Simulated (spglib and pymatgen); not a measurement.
A powder of RbCuCl3 is hexagonal.

Simulated powder pattern, Fe Kα, λ = 1.93735 Å (kinematic, ideal powder, no thermal factors, no anomalous dispersion; the 18 strongest lines at most, above 1 %, up to 2θ = 90°):

```json
[
 {"2θ (°)": "18.23", "I/Imax (%)": "37"},
 {"2θ (°)": "26.20", "I/Imax (%)": "24"},
 {"2θ (°)": "31.85", "I/Imax (%)": "52"},
 {"2θ (°)": "37.84", "I/Imax (%)": "12"},
 {"2θ (°)": "41.70", "I/Imax (%)": "100"},
 {"2θ (°)": "42.31", "I/Imax (%)": "27"},
 {"2θ (°)": "53.41", "I/Imax (%)": "5.3"},
 {"2θ (°)": "53.92", "I/Imax (%)": "46"},
 {"2θ (°)": "56.75", "I/Imax (%)": "11"},
 {"2θ (°)": "64.00", "I/Imax (%)": "23"},
 {"2θ (°)": "66.57", "I/Imax (%)": "29"},
 {"2θ (°)": "70.97", "I/Imax (%)": "19"},
 {"2θ (°)": "72.85", "I/Imax (%)": "3.8"},
 {"2θ (°)": "79.20", "I/Imax (%)": "7.5"},
 {"2θ (°)": "80.86", "I/Imax (%)": "5.8"},
 {"2θ (°)": "81.70", "I/Imax (%)": "13"},
 {"2θ (°)": "82.11", "I/Imax (%)": "8.6"},
 {"2θ (°)": "89.53", "I/Imax (%)": "6.6"}
]
```

Task: Assign Miller indices and find the cell.

Result: Centring P, a = 7.061 Å, b = 7.061 Å, c = 5.975 Å, α = 90.00°, β = 90.00°, γ = 120.00°. Lines: 18.23° (1 0 -1 0), 26.20° (1 0 -1 1), 31.85° (1 1 -2 0), 37.84° (0002), 41.70° (2 0 -2 1), 42.31° (1 0 -1 2), 53.41° (2 1 -3 1), 53.92° (2 0 -2 2), 56.75° (3 0 -3 0), 64.00° (2 1 -3 2), 66.57° (2 2 -4 0), 70.97° (2 0 -2 3), 72.85° (3 1 -4 1), 79.20° (2 2 -4 2), 80.86° (0004), 81.70° (4 0 -4 1), 82.11° (3 1 -4 2), 89.53° (1 1 -2 4). The structure behind the pattern has space group P6₃/mmc (No. 194); the lines alone need not fix it.

Structure: Materials Project mp-569526, relaxed with DFT. (spglib and pymatgen; tolerance 0.01 Å.)
